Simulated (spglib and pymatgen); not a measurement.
Simulated powder pattern, Cu Kα1, λ = 1.54056 Å (kinematic, ideal powder, no thermal factors, no anomalous dispersion; the 14 strongest lines at most, above 1 %, up to 2θ = 90°):

| 2θ (°) | I/Imax (%) |
|---|---|
| 14.58 | 18 |
| 20.66 | 16 |
| 23.43 | 100 |
| 24.28 | 46 |
| 28.69 | 34 |
| 29.39 | 15 |
| 31.21 | 31 |
| 33.14 | 46 |
| 34.83 | 43 |
| 39.93 | 24 |
| 43.42 | 17 |
| 54.54 | 17 |
| 56.78 | 12 |
| 59.90 | 18 |

Problem. To which candidate does the pattern belong?
A) K3La(PO4)2, P2₁/m (No. 11), a = 7.6121 Å, b = 5.7410 Å, c = 9.7382 Å, α = γ = 90.00°, β = 91.24°
B) KZn2(PO4)2, P-1 (No. 2), a = 5.2515 Å, b = 9.0190 Å, c = 9.5979 Å, α = 97.33°, β = 101.57°, γ = 106.84°
C) KYP2O7, Cmcm (No. 63), a = 5.7268 Å, b = 9.1883 Å, c = 12.1371 Å, α = β = γ = 90.00°
D) YPH4O6, C2/c (No. 15), a = 6.2492 Å, b = 15.0481 Å, c = 5.6122 Å, α = γ = 90.00°, β = 115.36°

Solution. C, KYP2O7, Cmcm (No. 63), a = 5.7268 Å, b = 9.1883 Å, c = 12.1371 Å, α = β = γ = 90.00°

Other candidates: K3La(PO4)2, DFT-relaxed, Materials Project mp-1019793; KZn2(PO4)2, DFT-relaxed, Materials Project mp-1194488; YPH4O6, DFT-relaxed, Materials Project mp-1190484.

The structure is the DFT-relaxed one (GGA, GGA+U or r2SCAN) of Materials Project entry mp-561141. By spglib and pymatgen, symprec 0.01 Å.
